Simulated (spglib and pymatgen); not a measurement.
Consider the following.

```
K2Ge2Pb2O7
1.0
    5.88560     0.00000     0.00000
   -2.94280     5.09708     0.00000
    0.00000     0.00000     8.10864
K Ge Pb O
2 2 2 7
Direct
  0.66667   0.33333   0.92037
  0.33333   0.66667   0.07963
  0.00000   0.00000   0.27736
  0.00000   0.00000   0.72264
  0.33333   0.66667   0.61823
  0.66667   0.33333   0.38177
  0.82007   0.14843   0.20897
  0.17993   0.85157   0.79103
  0.85157   0.67164   0.20897
  0.14843   0.32836   0.79103
  0.32836   0.17993   0.20897
  0.67164   0.82007   0.79103
  0.00000   0.00000   0.50000
```

### Question
Reduce this cell to its standard setting and name the space group.

### Answer
Trigonal, point group -3, Pearson symbol hP13; the primitive cell holds 13 atoms. Sites, in one of the equivalent choices of origin:

Space group P-3 (No. 147); a = b = 5.886 Å, c = 8.109 Å, α = β = 90.00°, γ = 120.00°

| atom | site | symmetry | x | y | z |
|---|---|---|---|---|---|
| K | 2d | 3.. | 0.3333 | 0.6667 | 0.0796 |
| Ge | 2c | 3.. | 0.0000 | 0.0000 | 0.2774 |
| Pb | 2d | 3.. | 0.6667 | 0.3333 | 0.3818 |
| O | 6g | 1 | 0.3284 | 0.1799 | 0.2090 |
| O | 1b | -3.. | 0.0000 | 0.0000 | 0.5000 |

Coordinates from mp-608014 of the Materials Project (computed, not measured). Worked out with spglib and pymatgen to 0.01 Å.
